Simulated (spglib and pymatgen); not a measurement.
Ti3AlN: cubic, a = 4.1170 Å, b = 4.1170 Å, c = 4.1170 Å, α = 90.00°, β = 90.00°, γ = 90.00°.

Compute d for (3 -2 1) and (013) and their interplanar angle.

d(3 -2 1) = 1.100 Å, d(013) = 1.302 Å, angle between normals 85.2°; both lie in the zone [-7 -9 3].

Give the spacings of the planes (-1 3 1) and (-2 3 0) and the angle between them.

d(-1 3 1) = 1.241 Å, d(-2 3 0) = 1.142 Å, angle between normals 23.1°; both lie in the zone [-3 -2 3].

Give the spacings of the planes (111) and (032) and the angle between them.

d(111) = 2.377 Å, d(032) = 1.142 Å, angle between normals 36.8°; both lie in the zone [-1 -2 3].

Coordinates from mp-10675 of the Materials Project (computed, not measured). Worked out with spglib and pymatgen to 0.01 Å.
